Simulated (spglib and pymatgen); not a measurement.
This cell was written in a non-standard basis with a shifted origin.

```
CELL_PARAMETERS angstrom
      4.13192     0.00000     0.00000
     -2.06596     2.06596     9.55984
      0.00000     0.00000    19.11969
ATOMIC_POSITIONS crystal
  As 0.36309 0.81345 0.68616
  As 0.36309 0.81345 0.34946
  O  0.86309 0.81345 0.01781
  O  0.86309 0.81345 0.51781
  Sr 0.36309 0.81345 0.10286
  Sr 0.36309 0.81345 0.93276
  Zn 0.36309 0.81345 0.51781
  Zn 0.86309 0.81345 0.26781
  Zn 0.86309 0.81345 0.76781
```

Task: What is the symmetry of this crystal? Give space group, standard cell and sites.

Result: Tetragonal, point group 4/mmm, Pearson symbol tI18; the primitive cell holds 9 atoms. Sites, in one of the equivalent choices of origin:

Space group I4/mmm (No. 139); a = 4.1319 Å, b = 4.1319 Å, c = 19.1197 Å, α = 90.00°, β = 90.00°, γ = 90.00°

```
atom  site  symmetry       x       y       z
----  ----  --------  ------  ------  ------
Sr      4e       4mm  0.0000  0.0000  0.4149
Zn      4d      -4m2  0.0000  0.5000  0.2500
Zn      2a     4/mmm  0.0000  0.0000  0.0000
As      4e       4mm  0.0000  0.0000  0.1683
O       4c      mmm.  0.0000  0.5000  0.0000
```

Coordinates from mp-1205966 of the Materials Project (computed, not measured). Worked out with spglib and pymatgen to 0.01 Å.
